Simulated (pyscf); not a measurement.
Br–SnH₃ + SnH₄ → H₃Sn–SnH₃ + HBr, a four-centre exchange (singlet surface; Br–Sn, H–Sn broken, Sn–Sn, Br–H formed). Optimised with ωB97X-D3(BJ)/def2-SVP in PySCF. Energies in eV from the separated reactants.

Small-basis levels: PySCF, no dispersion term, spherical d functions. AM1 to PM7: differences of heats of formation from MOPAC, which are fitted to 298 K values and so differ in kind from electronic energies by zero-point and thermal terms. GFN2-xTB: tblite. Cost: rough CPU time at the saddle relative to B3LYP/6-31G*+LANL2DZ, from one job on a shared machine.

```
level                    barrier  reaction energy        cost
-----------------------  -------  ---------------  ----------
MP2/6-31G*+LANL2DZ          2.69            +0.69         0.2
SVWN5/6-31G*+LANL2DZ        1.37            +0.55         1.0
B3LYP/6-311+G**+LANL2DZ     2.08            +0.45           2
B3LYP/def2-SVP              2.03            +0.38           4
GFN2-xTB                    2.47            +0.53           –
PM3                         2.03            +0.67           –
PM6                         2.78            +0.04           –
ωB97M-D3(BJ)/def2-TZVP      2.03            +0.45           –
```

Against the last row the barrier runs from -0.66 (SVWN5/6-31G*+LANL2DZ) to +0.74 eV (PM6). ωB97M-D3(BJ)/def2-TZVP has limits of its own. At the saddle there is also a short H–Sn contact that neither side keeps. This is the saddle that the search found; another between the same sides may lie lower. In the def2 sets elements up to Kr have no core potential. In the def2 sets elements past Kr carry core potentials, without spin-orbit coupling.
